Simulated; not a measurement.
The program is run on HgTe (Pm-3m, 2 atoms in the cell), and the run fails. The aim is a self-consistent single point with DFT, PBE, plane waves, default PAW files.

Cell that was meant: a = 3.6203 Å, b = 3.6203 Å, c = 3.6203 Å, α = 90.00°, β = 90.00°, γ = 90.00°.

Part of the input:

```yaml
  lattice:
    - [3.62034700, 0.00000000, 0.00000000]
    - [0.00000000, 3.62034700, 0.00000000]
    - [3.62034700, 3.62034700, 0.00000000]
  atoms:
    - { symbol: Hg, position: [0.00000000, 0.00000000, 0.00000000] }
    - { symbol: Te, position: [0.50000000, 0.50000000, 0.50000000] }
```

Output, abridged:

```
Error: invalid value for `crystal.lattice`: the lattice is degenerate (Ω = 0 Å³): its volume is under 1e-10 Å³
```

Question: Read the log: what does the program object to, and what is the fix?

Answer: The fault is linearly dependent lattice vectors. Three vectors in one plane span no volume, and the reciprocal lattice does not exist. To fix it, correct the lattice vector. The program stopped before any SCF iteration.

The sound input it was made from differs as follows (other fixes are possible):
```diff
-    - [3.62034700, 3.62034700, 0.00000000]
+    - [0.00000000, 0.00000000, 3.62034700]
```

With that input, the run converged in 6 iterations: free energy E − TS (on the zero of these files) -20792.6856 eV; Fermi level (on the code's own zero) 14.39 eV; pressure 9.87 GPa (DFT, PBE, plane waves, default PAW files).

On the sound input: the starting cell was generated: these elements placed on a structure prototype, without a prior relaxation; it need not be a known phase or ordering of this composition. With a pressure of about 10 GPa the cell is away from its equilibrium volume at this level. The program's pressure includes its estimate of the finite-basis (Pulay) stress. The run gives no clean gap (levels at the Fermi energy touch, overlap or are partly filled at this smearing), which alone does not show that the compound is a metal.
